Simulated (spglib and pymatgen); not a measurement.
A powder of Cs2PdI6 is cubic.

Simulated powder pattern, Cu Kα1, λ = 1.54056 Å (kinematic, ideal powder, no thermal factors, no anomalous dispersion; the 18 strongest lines at most, above 1 %, up to 2θ = 90°):

| 2θ (°) | I/Imax (%) |
|---|---|
| 13.27 | 22 |
| 15.33 | 4.1 |
| 21.75 | 5.2 |
| 25.56 | 3.3 |
| 26.72 | 100 |
| 30.95 | 79 |
| 40.55 | 9.5 |
| 44.33 | 56 |
| 46.48 | 5.2 |
| 52.51 | 42 |
| 55.04 | 19 |
| 56.89 | 5.8 |
| 64.49 | 8.5 |
| 71.10 | 16 |
| 73.24 | 23 |
| 81.61 | 17 |
| 87.24 | 6.2 |
| 87.75 | 12 |

Problem. Assign Miller indices and find the cell.

Solution. Centring F, a = b = c = 11.549 Å, α = β = γ = 90.00°. Lines: 13.27° (111), 15.33° (200), 21.75° (220), 25.56° (311), 26.72° (222), 30.95° (400), 40.55° (511)+(333), 44.33° (440), 46.48° (531), 52.51° (622), 55.04° (444), 56.89° (551), 64.49° (800), 71.10° (662), 73.24° (840), 81.61° (844), 87.24° (951)+(773), 87.75° (10 2 2)+(666). The structure behind the pattern has space group Fm-3m (No. 225); the lines alone need not fix it.

The structure is the DFT-relaxed one (GGA, GGA+U or r2SCAN) of Materials Project entry mp-569066. Analysis: spglib and pymatgen, 0.01 Å.
